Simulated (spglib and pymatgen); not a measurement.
The cell below is in an arbitrary setting: basis, origin, orientation and order of atoms are not standard.

```cif
data_Ge6Ni2Tb2
_chemical_formula_sum 'Ge6 Ni2 Tb2'
_space_group_name_H-M_alt 'P 1'
_space_group_IT_number 1
_cell_length_a 4.08739
_cell_length_b 4.06815
_cell_length_c 11.68415
_cell_angle_alpha 79.974
_cell_angle_beta 69.523
_cell_angle_gamma 90.000
loop_
_space_group_symop_operation_xyz
  'x, y, z'
loop_
_atom_site_label
_atom_site_type_symbol
_atom_site_fract_x
_atom_site_fract_y
_atom_site_fract_z
_atom_site_occupancy
Ge1 Ge 0.01240 0.84054 0.67664 1
Ge2 Ge 0.05954 0.11411 0.12950 1
Ge3 Ge 0.51224 0.34046 0.67680 1
Ge4 Ge 0.74180 0.45524 0.44724 1
Ge5 Ge 0.24164 0.95516 0.44740 1
Ge6 Ge 0.19450 0.68159 0.99454 1
Ni1 Ni 0.84736 0.00802 0.34168 1
Ni2 Ni 0.40668 0.78768 0.78236 1
Tb1 Tb 0.78992 0.22930 0.89912 1
Tb2 Tb 0.46412 0.56640 0.22492 1
```

What is the symmetry of this crystal? Give space group, standard cell and sites.

Orthorhombic, point group mmm, Pearson symbol oS20; the primitive cell holds 10 atoms. Sites, in one of the equivalent choices of origin:

Space group Cmmm (No. 65); a = 4.068 Å, b = 21.510 Å, c = 4.087 Å, α = 90.00°, β = 90.00°, γ = 90.00°

```
atom  site  symmetry       x       y       z
----  ----  --------  ------  ------  ------
Tb      4j       m2m  0.5000  0.3315  0.5000
Ni      4i       m2m  0.0000  0.3898  0.0000
Ge      4i       m2m  0.0000  0.2837  0.0000
Ge      4j       m2m  0.5000  0.0573  0.5000
Ge      4i       m2m  0.0000  0.0574  0.0000
```

Structure: Materials Project mp-1087235, relaxed with DFT. (spglib and pymatgen; tolerance 0.01 Å.)
